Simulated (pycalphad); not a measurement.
All values are pycalphad results on the COST 507 light-alloy database (1999) (1 atm), not direct measurements. The database dates from 1999; later assessments differ in places, in temperatures and in the compounds included. Diffusion is slow at the low end, where real alloys seldom reach equilibrium.

Molar enthalpy of Mn-0.4936Al (wt.%) in equilibrium (SER reference):

```
T (K)  H (kJ/mol)       phases
-----  ----------  -----------
1650        68.42       liquid
1600        66.03       liquid
1575        64.83       liquid
1550        63.64       liquid
1500        48.31          bcc
1475        47.17          bcc
1450        46.04          bcc
1400        41.87          fcc
1350        39.82          fcc
1300        35.39         β-Mn
1250        33.41         β-Mn
1200        31.46         β-Mn
1150        29.54         β-Mn
1100        27.65         β-Mn
1050        25.79         β-Mn
1000        23.95         β-Mn
950         20.51  α-Mn + β-Mn
900         18.18         α-Mn
850         16.37         α-Mn
800         14.61         α-Mn
750         12.88         α-Mn
700         11.19         α-Mn
650          9.54         α-Mn
600          7.93         α-Mn
550          6.35         α-Mn
500          4.82         α-Mn
```

Cooling from 1550 K to 1500 K, across the freezing range, releases 15.3 kJ/mol, or 280 J/g. The slope is 48 J/(mol K) in the liquid and 46 J/(mol K) just below the solidus, where it includes any heat of precipitation. Liquidus 1527 K, solidus 1524 K. Changes were sought between steps of 25 K, so a narrower field can be missed.
